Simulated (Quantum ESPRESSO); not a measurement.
**Quadrupole interaction in Rb₂ScInCl₆**

```yaml
crystal:
  lattice:
    - [0.00000, 5.46835, 5.46835]
    - [5.46835, 0.00000, 5.46835]
    - [5.46835, 5.46835, 0.00000]
  atoms:
    - { symbol: Rb, position: [0.75000, 0.75000, 0.75000] }
    - { symbol: Rb, position: [0.25000, 0.25000, 0.25000] }
    - { symbol: Sc, position: [0.00000, 0.00000, 0.00000] }
    - { symbol: In, position: [0.50000, 0.50000, 0.50000] }
    - { symbol: Cl, position: [0.77246, 0.22754, 0.22754] }
    - { symbol: Cl, position: [0.22754, 0.77246, 0.77246] }
    - { symbol: Cl, position: [0.22754, 0.77246, 0.22754] }
    - { symbol: Cl, position: [0.77246, 0.22754, 0.77246] }
    - { symbol: Cl, position: [0.22754, 0.22754, 0.77246] }
    - { symbol: Cl, position: [0.77246, 0.77246, 0.22754] }
```
Geometry: a computed entry of the Materials Project; it was not checked against measured cells. It is Rb2ScInCl6 in Fm-3m; whether this form has been observed was not checked. Stability against distortions was not tested. The run has no spin polarisation.

Convention: |Vzz| is the largest principal value, η_Q = (Vxx − Vyy)/Vzz, |C_Q| = |eQVzz/h|. Cores are frozen. Against all-electron runs on small test molecules, this scheme's |Vzz| missed by −3 to −9 % on Cl.

Quadrupole moments taken as inputs (sizes, barn, from the tables of PySCF and pymatgen): ⁸⁵Rb 0.276, ⁴⁵Sc 0.22, ¹¹⁵In 0.77, ³⁵Cl 0.0817.

Problem. What do the calculations give at each independent site (field gradients by the PAW reconstruction of the field gradient on a scalar-relativistic PBE ground state (a modified build of Quantum ESPRESSO, JTH datasets), 25 Ha, k-mesh 4×4×4 through Γ)?

Solution. 
```
site                          site symmetry  Vzz (10²¹ V/m²)   η_Q  ∣C_Q∣ (MHz)
----------------------------  -------------  ---------------  ----  -----------
Rb (atoms 1, 2)                        -43m                0     –     0 (⁸⁵Rb)
Sc (atom 3)                            m-3m                0     –     0 (⁴⁵Sc)
In (atom 4)                            m-3m                0     –    0 (¹¹⁵In)
Cl (atoms 5, 6, 7, 8, 9, 10)            4mm             6.01  0.00  11.9 (³⁵Cl)
```
